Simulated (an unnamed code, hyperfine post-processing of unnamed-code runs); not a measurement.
# LiCuPO4: working out a paramagnetic 31P shift

A spin-polarised calculation (DFT, r2SCAN, plane-wave PAW, default files (PAW set soft_2), collinear spin, scalar-relativistic; the unnamed code) with all Cu moments parallel (S = 0.5 each) puts a spin density ρ↑ − ρ↓ of 0.1122 e/Å³, counted along the moments, at one P nucleus (5 Cu through links of 95 to 99° (2), 124 to 132° (3) and 140° (1)). Take g = 2, spin-only moments and Θ = 0 K (a pure Curie law); γ/2π of 31P is 17.2515 MHz/T.

**Task.** Find the contact field, the hyperfine constant and the contact shift at 330 K and 290 K, supposing that the crystal is a paramagnet with these local moments at both.

1. A spin density ρ_s carries a moment density μB ρ_s, and the contact field is B_c = (2μ₀/3) μB ρ_s. For 1 e/Å³ that is 7.769 T, so B_c = 0.8717 T.

2. With H = A S·I summed over the ions, A = γB_c/(2πS) = 17.2515 × 0.8717 / 0.5 = 30.1 MHz.

3. In a field B0 the paramagnet reaches only a fraction of saturation, M/M_sat = g μB (S + 1) B0 / [3 k_B (T − Θ)]. At 330 K this is 2.0355e-03 per tesla, or 2.38 % at 11.7 T.

4. The shift is that fraction of B_c over B0, so B0 drops out: δ = 0.8717 × 2.0355e-03 × 10⁶ = 1770 ppm at 330 K.

5. At 290 K it scales by (330 − Θ)/(290 − Θ) = 1.138, to 2020 ppm.

6. The sign says that the spin at the nucleus is parallel to the Cu moments, as where half-filled orbitals delocalise onto the site. Over this level and the 2 others of the session's ladder with the same moment and an open gap (any hybrids aside), the field runs from 0.817 to 0.872 T. Orbital and pseudocontact parts are not included.

Wall times in the study that this comes from, which may hold more runs than are used here (unnamed code, LiCuPO4, 28 atoms), all on 4 threads of Arm Neoverse V2, shared host:

| run | level | k-mesh | cutoff | runs | wall time |
| --- | --- | --- | --- | --- | --- |
| relaxation of atoms and fields at the nuclei | r2SCAN, spin-polarised | 4×4×3 | 500 eV | 1 | 15 min |
| SCF and fields at the nuclei | r2SCAN, spin-polarised | 4×4×3 | 500 eV | 3 | 2.2 to 3.4 min each |
| SCF and fields at the nuclei | PBEsol, spin-polarised | 4×4×3 | 420 eV | 1 | 63 s |
| SCF and fields at the nuclei | LDA+U, spin-polarised | 4×4×3 | 420 eV | 1 | 88 s |
| SCF and fields at the nuclei (altered settings) | r2SCAN, spin-polarised | 3×3×2 | 500 eV | 1 | 47 s |

[Hosts, paths, dates, database ids (printed as entryN), source tags and the programs' standing remarks are cut or masked in the printed files.]
